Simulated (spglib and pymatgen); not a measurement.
## LuSc(BO₃)₂ in R-3

Space group R-3, hexagonal axes (No. 148); a = b = 4.856 Å, c = 15.821 Å, α = β = 90.00°, γ = 120.00°

```json
[
 {"atom": "Lu", "site": "3b", "symmetry": "-3.", "x": "0.0000", "y": "0.0000", "z": "0.5000"},
 {"atom": "Sc", "site": "3a", "symmetry": "-3.", "x": "0.0000", "y": "0.0000", "z": "0.0000"},
 {"atom": "B", "site": "6c", "symmetry": "3.", "x": "0.0000", "y": "0.0000", "z": "0.2533"},
 {"atom": "O", "site": "18f", "symmetry": "1", "x": "0.2912", "y": "0.0114", "z": "0.2520"}
]
```

Task: Generate every atomic position in the conventional cell.

Result: 30 atoms, in fractional coordinates:

```tsv
atom	x	y	z
Lu	0.0000	0.0000	0.5000
Lu	0.3333	0.6667	0.1667
Lu	0.6667	0.3333	0.8333
Sc	0.0000	0.0000	0.0000
Sc	0.3333	0.6667	0.6667
Sc	0.6667	0.3333	0.3333
B	0.0000	0.0000	0.2533
B	0.0000	0.0000	0.7467
B	0.3333	0.6667	0.4134
B	0.3333	0.6667	0.9200
B	0.6667	0.3333	0.0800
B	0.6667	0.3333	0.5866
O	0.0114	0.7202	0.7480
O	0.0421	0.6553	0.4147
O	0.0535	0.3755	0.9187
O	0.2798	0.2912	0.7480
O	0.2912	0.0114	0.2520
O	0.3219	0.9465	0.9187
O	0.3447	0.3869	0.4147
O	0.3755	0.3219	0.0813
O	0.3869	0.0421	0.5853
O	0.6131	0.9579	0.4147
O	0.6245	0.6781	0.9187
O	0.6553	0.6131	0.5853
O	0.6781	0.0535	0.0813
O	0.7088	0.9886	0.7480
O	0.7202	0.7088	0.2520
O	0.9465	0.6245	0.0813
O	0.9579	0.3447	0.5853
O	0.9886	0.2798	0.2520
```

Structure: Materials Project mp-1222283, relaxed with DFT. (spglib and pymatgen; tolerance 0.01 Å.)
